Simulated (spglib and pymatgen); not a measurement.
```cif
data_Al2Ce6Cr2S14
_chemical_formula_sum 'Ce6 Al2 Cr2 S14'
_space_group_name_H-M_alt 'P63'
_space_group_IT_number 173
_space_group_name_Hall 'P 6c'
_cell_length_a 10.05085
_cell_length_b 10.05085
_cell_length_c 6.02875
_cell_angle_alpha 90.000
_cell_angle_beta 90.000
_cell_angle_gamma 120.000
loop_
_atom_site_label
_atom_site_type_symbol
_atom_site_symmetry_multiplicity
_atom_site_Wyckoff_symbol
_atom_site_fract_x
_atom_site_fract_y
_atom_site_fract_z
_atom_site_occupancy
Ce1 Ce 6 c 0.14094 0.37121 0.24382 1
Al1 Al 2 b 0.66667 0.33333 0.16526 1
Cr1 Cr 2 a 0.00000 0.00000 0.02733 1
S1 S 2 b 0.33333 0.66667 0.03563 1
S2 S 6 c 0.51636 0.09558 0.01664 1
S3 S 6 c 0.23185 0.14247 0.28372 1
```

### Question
Which tensor components does the point group allow?

### Answer
- Point group = 6
- Centre of inversion = no
- Chiral (Sohncke) group = yes
- Spontaneous polarisation = allowed, components z
- Dielectric tensor = 2 independent; non-zero ε11, ε22, ε33
- Piezoelectric tensor = 4 independent; non-zero d14, d15, d24, d25, d31, d32, d33
- Elastic tensor = 5 independent; non-zero C11, C12, C13, C22, C23, C33, C44, C55, C66

(Cartesian frame: a along x, b in the xy plane; Voigt indices.)

The structure is the DFT-relaxed one (GGA, GGA+U or r2SCAN) of Materials Project entry mp-866516. Worked out with spglib and pymatgen to 0.01 Å.
